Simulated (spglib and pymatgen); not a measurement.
Space group P6₃/m (No. 176); a = b = 7.1346 Å, c = 12.2939 Å, α = β = 90.00°, γ = 120.00°

| atom | site | symmetry | x | y | z |
|---|---|---|---|---|---|
| Mg | 12i | 1 | 0.4050 | 0.3223 | 0.0833 |
| Mg | 6h | m.. | 0.0724 | 0.3463 | 0.2500 |
| Si | 4e | 3.. | 0.0000 | 0.0000 | 0.1004 |
| Si | 2d | -6.. | 0.6667 | 0.3333 | 0.2500 |
| Si | 4f | 3.. | 0.3333 | 0.6667 | 0.0868 |

**Question.** Which reflections appear in the electron diffraction pattern down [101]?

**Answer.** one of each Friedel pair, out to 0.67 1/Å (kinematic intensities, thin crystal, no double diffraction; above 0.5 % of the strongest):

```
hkl      g (1/Å)  d (Å)  I (%)
-------  -------  -----  -----
020        0.324  3.089    0.5
2 -1 -2    0.324  3.085    1.9
2 0 -2     0.362  2.760    5.7
2 -2 -2    0.362  2.760    5.7
1 -3 -1    0.436  2.294    4.6
2 1 -2     0.458  2.183    0.5
2 -3 -2    0.458  2.183    2.5
030        0.486  2.060    100
3 -1 -3    0.493  2.029     11
3 -2 -3    0.493  2.029     32
1 -4 -1    0.589  1.697    0.7
3 1 -3     0.633  1.581    1.2
3 -4 -3    0.633  1.581    1.5
040        0.647  1.545    2.8
4 -2 -4    0.648  1.543    1.0
4 -3 -4    0.668  1.497    2.5
```

The structure is the DFT-relaxed one (GGA, GGA+U or r2SCAN) of Materials Project entry mp-542854. (spglib and pymatgen; tolerance 0.01 Å.)
